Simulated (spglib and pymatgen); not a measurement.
Space group I4/mmm (No. 139); a = 3.6449 Å, b = 3.6449 Å, c = 8.8974 Å, α = 90.00°, β = 90.00°, γ = 90.00°

| atom | site | symmetry | x | y | z |
|---|---|---|---|---|---|
| Lu | 2a | 4/mmm | 0.0000 | 0.0000 | 0.0000 |
| Au | 4e | 4mm | 0.0000 | 0.0000 | 0.3361 |

Question: What layers does a cut along (110) meet, and what is the surface unit cell?

Answer: Surface mesh 5.141 Å × 5.141 Å, angle 119.8°, area 22.93 Å². The stacking repeats (up to a lateral shift) every 2.577 Å. Layers (atoms within 0.1 Å grouped), per mesh:

```json
[
 {"layer": "1", "height (Å)": "0.00", "atoms": "Au2 Lu", "gap to next (Å)": "2.58"}
]
```

Coordinates from mp-1018152 of the Materials Project (computed, not measured). By spglib and pymatgen, symprec 0.01 Å.
